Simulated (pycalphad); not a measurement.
Source of the numbers: pycalphad with the COST 507 light-alloy database (1999); pressure 1 atm. The database dates from 1999; later assessments differ in places, in temperatures and in the compounds included. Diffusion is slow at the low end, where real alloys seldom reach equilibrium.

Molar enthalpy of Mg-0.52Al-17.37Cu (at.%) in equilibrium (SER reference):

```csv
T (K),H (kJ/mol),phases
1050,26.43,LIQUID
1010,25.10,LIQUID
970,23.76,LIQUID
930,22.43,LIQUID
890,21.11,LIQUID
850,19.83,LIQUID
810,18.58,LIQUID
790,17.96,LIQUID
770,17.35,LIQUID
750,7.24,HCP_A3 + CUMG2 + LAVES_C15
730,6.65,HCP_A3 + CUMG2 + LAVES_C15
690,5.48,HCP_A3 + CUMG2 + LAVES_C15
650,4.33,HCP_A3 + CUMG2 + LAVES_C15
610,3.20,HCP_A3 + CUMG2 + LAVES_C15
570,2.08,HCP_A3 + CUMG2 + LAVES_C15
530,0.98,HCP_A3 + CUMG2 + LAVES_C15
490,-0.10,HCP_A3 + CUMG2 + LAVES_C15
450,-1.17,CUMG2 + HCP_A3 + LAVES_C15
410,-2.23,CUMG2 + HCP_A3 + LAVES_C15
370,-3.26,CUMG2 + HCP_A3 + LAVES_C15
```

Cooling from 770 K to 750 K, across the freezing range, releases 10.1 kJ/mol, or 325 J/g. The slope is 30 J/(mol K) in the liquid and 30 J/(mol K) just below the solidus, where it includes any heat of precipitation. Liquidus 766 K, solidus 754 K. Changes were sought between steps of 20 K, so a narrower field can be missed.

Database names, with the compositions (at.%) that they take in these runs: CUMG2: Mg 67 Cu 33; LAVES_C15: Cu 45-47 Mg 33 Al 19-22. HCP_A3 is hcp.
